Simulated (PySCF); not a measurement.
Gas-phase reaction: AlH3 + 2 Al → 3 AlH

Energies from PySCF, thermal terms from the rigid-rotor harmonic-oscillator model, ideal gas at 1 bar. † marks an energy on the PBE0/def2-TZVP geometry and frequencies. MP2 freezes the core. Open shells (unrestricted): Al (multiplicity 2); the rest are closed-shell singlets. Spin-orbit splitting is ignored; it lowers the true energy and changes the entropy of Al. AlH3: computed as isolated molecules; such fragments, hydroxides, amides, oligomers or adducts are transient or little studied in the gas. MP2 isn't extrapolated to the basis-set limit.

HF/def2-TZVP† gives ΔH°(298 K) = 29 kJ.

Question: What do M06-2X/def2-TZVP†, MP2/def2-TZVPP†, BLYP/def2-TZVP† give?

Answer: M06-2X/def2-TZVP†: -65 kJ; MP2/def2-TZVPP†: -25 kJ; BLYP/def2-TZVP†: -50 kJ. For scale, ΔH°(298 K) is 29 kJ at this level, -64 kJ at ωB97M-V/def2-TZVP†, and runs from -185 to 29 kJ over the 20 levels computed.
